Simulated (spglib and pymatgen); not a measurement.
Space group P-6 (No. 174); a = 9.927 Å, b = 9.927 Å, c = 4.007 Å, α = 90.00°, β = 90.00°, γ = 120.00°

```json
[
 {"atom": "Pr", "site": "1a", "symmetry": "-6..", "x": "0.0000", "y": "0.0000", "z": "0.0000"},
 {"atom": "Pr", "site": "1f", "symmetry": "-6..", "x": "0.6667", "y": "0.3333", "z": "0.5000"},
 {"atom": "Mn", "site": "3k", "symmetry": "m..", "x": "0.1126", "y": "0.5697", "z": "0.5000"},
 {"atom": "Cu", "site": "3j", "symmetry": "m..", "x": "0.3808", "y": "0.2912", "z": "0.0000"},
 {"atom": "Cu", "site": "3j", "symmetry": "m..", "x": "0.1710", "y": "0.3839", "z": "0.0000"},
 {"atom": "Cu", "site": "3k", "symmetry": "m..", "x": "0.2899", "y": "0.0475", "z": "0.5000"},
 {"atom": "As", "site": "3j", "symmetry": "m..", "x": "0.4557", "y": "0.0834", "z": "0.0000"},
 {"atom": "As", "site": "3k", "symmetry": "m..", "x": "0.2140", "y": "0.2535", "z": "0.5000"},
 {"atom": "As", "site": "1c", "symmetry": "-6..", "x": "0.3333", "y": "0.6667", "z": "0.0000"}
]
```

Problem. State what symmetry allows for the dielectric, piezoelectric and elastic tensors.

Solution. 
- Point group: -6
- Centre of inversion: no
- Chiral (Sohncke) group: no
- Spontaneous polarisation: forbidden
- Dielectric tensor: 2 independent; non-zero ε11, ε22, ε33
- Piezoelectric tensor: 2 independent; non-zero d11, d12, d16, d21, d22, d26
- Elastic tensor: 5 independent; non-zero C11, C12, C13, C22, C23, C33, C44, C55, C66

(Cartesian frame: a along x, b in the xy plane; Voigt indices.)

Structure: Materials Project mp-1191920, relaxed with DFT. Analysis: spglib and pymatgen, 0.01 Å.
